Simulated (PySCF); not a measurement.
Gas-phase reaction: H3SiOH + 3 SiO → 3 Si + Si(OH)4

Energies from PySCF (xtb for GFN2), thermal terms from the rigid-rotor harmonic-oscillator model, ideal gas at 1 bar. † marks an energy on the PBE0/def2-TZVP geometry and frequencies; other levels use their own. MP2 freezes the core. 6-31G* has spherical d functions here. Open shells (unrestricted): Si (multiplicity 3); the rest are closed-shell singlets. GFN2 has no spin-polarisation term. Spin-orbit splitting is ignored; it lowers the true energy and changes the entropy of Si. B3LYP is the form with VWN-RPA correlation. H3SiOH: computed as isolated molecules; such fragments, hydroxides, amides, oligomers or adducts are transient or little studied in the gas. MP2 isn't extrapolated to the basis-set limit.

| level | ΔH°(298 K), kJ |
|---|---|
| B3LYP/6-31G* | (withheld) |
| BLYP/def2-TZVP† | 679 |
| GFN2-xTB | 1047 |
| HF/6-31G* | (withheld) |
| MP2/def2-SVP† | (withheld) |
| PBE/def2-SVP | 601 |
| PBE0/def2-SVP† | (withheld) |
| r2SCAN/def2-TZVP† | 557 |

Task: Complete the blanks.

Result: 
- B3LYP/6-31G*, ΔH°(298 K), kJ: 606
- HF/6-31G*, ΔH°(298 K), kJ: 240
- MP2/def2-SVP†, ΔH°(298 K), kJ: 565
- PBE0/def2-SVP†, ΔH°(298 K), kJ: 495
